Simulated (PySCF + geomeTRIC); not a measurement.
These are PySCF + geomeTRIC with PBE0-D4/def2-TZVP values and carry that method's errors. fastk is a local helper that only speeds up exchange builds. No frequencies were computed at this level.

```python
import json, numpy as np
from pyscf import gto, dft
from fastk import lowrank_exchange
atoms = """
C     -1.314652    -0.037097     0.849283
O     -0.736067    -0.070651    -0.420142
Si     0.763683     0.355097    -0.879490
O      1.949580    -0.481204    -0.141540
H     -2.261776    -0.577318     0.804357
H     -1.505933     0.994526     1.155686
H     -0.667664    -0.506967     1.594897
H      0.632232     0.052798    -2.293912
H      1.146195     1.704111    -0.491263
H      1.994400    -1.433297    -0.177873
"""
def scf(charge, spin, dm0=None):
    mol = gto.M(atom=atoms, basis='def2-tzvp', ecp={}, charge=charge, spin=spin, verbose=3, max_memory=5040)
    mf = dft.KS(mol, xc='pbe0').density_fit(auxbasis="def2-universal-jkfit")
    mf.disp = 'd4'
    mf.grids.level = 3
    mf.conv_tol = 1e-8
    mf.max_cycle = 60
    mf.kernel(dm0)
    if not mf.converged:
        mf = mf.newton().run(mf.mo_coeff, mf.mo_occ).undo_soscf()
    return mf
mf = scf(0, 0)
from pyscf.geomopt.geometric_solver import kernel as optimize
path = []
done, mol = optimize(mf, maxsteps=80, assert_convergence=False, callback=lambda env: path.append((env["energy"], bool(env["g_scanner"].converged))))
res = dict(converged=bool(done and path[-1][1]), energy=path[-1][0], path=[e for e, c in path], xyz=mol.atom_coords(unit="Angstrom").tolist(), nao=mol.nao)
json.dump(res, open("result.json", "w"))
```

Output:

```
converged SCF energy = -481.49158816879
Geometry optimization cycle 1
converged SCF energy = -481.491588168479
cycle 1: E = -481.491588168  dE = -481.492  norm(grad) = 0.024274
Geometry optimization cycle 2
converged SCF energy = -481.494214696946
cycle 2: E = -481.494214697  dE = -0.00262653  norm(grad) = 0.00644704
Geometry optimization cycle 3
converged SCF energy = -481.494632392606
cycle 3: E = -481.494632393  dE = -0.000417696  norm(grad) = 0.00418339
Geometry optimization cycle 4
converged SCF energy = -481.494753080479
cycle 4: E = -481.49475308  dE = -0.000120688  norm(grad) = 0.00297767
Geometry optimization cycle 5
converged SCF energy = -481.494805176781
cycle 5: E = -481.494805177  dE = -5.20963e-05  norm(grad) = 0.00172824
Geometry optimization cycle 6
converged SCF energy = -481.494835676443
cycle 6: E = -481.494835676  dE = -3.04997e-05  norm(grad) = 0.00108314
Geometry optimization cycle 7
converged SCF energy = -481.494857669163
cycle 7: E = -481.494857669  dE = -2.19927e-05  norm(grad) = 0.00149256
Geometry optimization cycle 8
converged SCF energy = -481.49488395666
cycle 8: E = -481.494883957  dE = -2.62875e-05  norm(grad) = 0.00192989
Geometry optimization cycle 9
converged SCF energy = -481.494911384364
cycle 9: E = -481.494911384  dE = -2.74277e-05  norm(grad) = 0.00183897
Geometry optimization cycle 10
converged SCF energy = -481.494933059994
cycle 10: E = -481.49493306  dE = -2.16756e-05  norm(grad) = 0.00132562
Geometry optimization cycle 11
converged SCF energy = -481.494945386235
cycle 11: E = -481.494945386  dE = -1.23262e-05  norm(grad) = 0.000962869
Geometry optimization cycle 12
converged SCF energy = -481.494953063102
cycle 12: E = -481.494953063  dE = -7.67687e-06  norm(grad) = 0.000863496
Geometry optimization cycle 13
converged SCF energy = -481.494959875173
cycle 13: E = -481.494959875  dE = -6.81207e-06  norm(grad) = 0.000874469
Geometry optimization cycle 14
converged SCF energy = -481.494966421282
cycle 14: E = -481.494966421  dE = -6.54611e-06  norm(grad) = 0.000868298
Geometry optimization cycle 15
converged SCF energy = -481.494970829757
cycle 15: E = -481.49497083  dE = -4.40847e-06  norm(grad) = 0.000682739
Geometry optimization cycle 16
converged SCF energy = -481.494972647717
cycle 16: E = -481.494972648  dE = -1.81796e-06  norm(grad) = 0.000365902
Geometry optimization cycle 17
converged SCF energy = -481.494973096866
cycle 17: E = -481.494973097  dE = -4.49148e-07  norm(grad) = 0.000143969
Geometry optimization cycle 18
converged SCF energy = -481.494973154871
cycle 18: E = -481.494973155  dE = -5.80051e-08  norm(grad) = 0.000151958
<class 'geometric.internal.Distance'> : 9
<class 'geometric.internal.Angle'> : 14
<class 'geometric.internal.Dihedral'> : 9
<class 'geometric.internal.TranslationX'> : 1
<class 'geometric.internal.TranslationY'> : 1
<class 'geometric.internal.TranslationZ'> : 1
<class 'geometric.internal.RotationA'> : 1
<class 'geometric.internal.RotationB'> : 1
<class 'geometric.internal.RotationC'> : 1
Step    0 : Gradient = 7.676e-03/1.369e-02 (rms/max) Energy = -481.4915881685
Step    1 : Displace = 5.077e-02/1.189e-01 (rms/max) Trust = 1.000e-01 (=) Grad = 2.039e-03/3.029e-03 (rms/max) E (change) = -481.4942146969 (-2.627e-03) Quality = 1.153
Step    2 : Displace = 2.877e-02/4.816e-02 (rms/max) Trust = 1.414e-01 (+) Grad = 1.323e-03/2.655e-03 (rms/max) E (change) = -481.4946323926 (-4.177e-04) Quality = 1.288
Step    3 : Displace = 1.912e-02/2.797e-02 (rms/max) Trust = 2.000e-01 (+) Grad = 9.416e-04/1.850e-03 (rms/max) E (change) = -481.4947530805 (-1.207e-04) Quality = 1.314
Step    4 : Displace = 1.351e-02/2.133e-02 (rms/max) Trust = 2.828e-01 (+) Grad = 5.465e-04/1.140e-03 (rms/max) E (change) = -481.4948051768 (-5.210e-05) Quality = 1.381
Step    5 : Displace = 1.350e-02/2.037e-02 (rms/max) Trust = 3.000e-01 (+) Grad = 3.425e-04/5.569e-04 (rms/max) E (change) = -481.4948356764 (-3.050e-05) Quality = 1.386
Step    6 : Displace = 1.585e-02/2.521e-02 (rms/max) Trust = 3.000e-01 (=) Grad = 4.720e-04/1.047e-03 (rms/max) E (change) = -481.4948576692 (-2.199e-05) Quality = 1.488
Step    7 : Displace = 2.584e-02/4.162e-02 (rms/max) Trust = 3.000e-01 (=) Grad = 6.103e-04/1.389e-03 (rms/max) E (change) = -481.4948839567 (-2.629e-05) Quality = 1.477
Step    8 : Displace = 3.416e-02/5.513e-02 (rms/max) Trust = 3.000e-01 (=) Grad = 5.815e-04/1.241e-03 (rms/max) E (change) = -481.4949113844 (-2.743e-05) Quality = 1.443
Step    9 : Displace = 3.331e-02/5.631e-02 (rms/max) Trust = 3.000e-01 (=) Grad = 4.192e-04/7.394e-04 (rms/max) E (change) = -481.4949330600 (-2.168e-05) Quality = 1.334
Step   10 : Displace = 1.967e-02/3.451e-02 (rms/max) Trust = 3.000e-01 (=) Grad = 3.045e-04/6.192e-04 (rms/max) E (change) = -481.4949453862 (-1.233e-05) Quality = 1.319
Step   11 : Displace = 1.069e-02/1.842e-02 (rms/max) Trust = 3.000e-01 (=) Grad = 2.731e-04/5.184e-04 (rms/max) E (change) = -481.4949530631 (-7.677e-06) Quality = 1.399
Step   12 : Displace = 9.486e-03/1.570e-02 (rms/max) Trust = 3.000e-01 (=) Grad = 2.765e-04/5.739e-04 (rms/max) E (change) = -481.4949598752 (-6.812e-06) Quality = 1.465
Step   13 : Displace = 1.093e-02/1.848e-02 (rms/max) Trust = 3.000e-01 (=) Grad = 2.746e-04/4.803e-04 (rms/max) E (change) = -481.4949664213 (-6.546e-06) Quality = 1.454
Step   14 : Displace = 9.364e-03/1.582e-02 (rms/max) Trust = 3.000e-01 (=) Grad = 2.159e-04/4.872e-04 (rms/max) E (change) = -481.4949708298 (-4.408e-06) Quality = 1.417
Step   15 : Displace = 4.571e-03/7.250e-03 (rms/max) Trust = 3.000e-01 (=) Grad = 1.157e-04/2.698e-04 (rms/max) E (change) = -481.4949726477 (-1.818e-06) Quality = 1.322
Step   16 : Displace = 1.241e-03/2.110e-03 (rms/max) Trust = 3.000e-01 (=) Grad = 4.553e-05/8.172e-05 (rms/max) E (change) = -481.4949730969 (-4.491e-07) Quality = 0.953
Step   17 : Displace = 9.874e-04/1.519e-03 (rms/max) Trust = 3.000e-01 (=) Grad = 4.805e-05/9.594e-05 (rms/max) E (change) = -481.4949731549 (-5.801e-08) Quality = 0.230
Converged! =D
```

Cost: about 4 core-minutes (a rough figure).
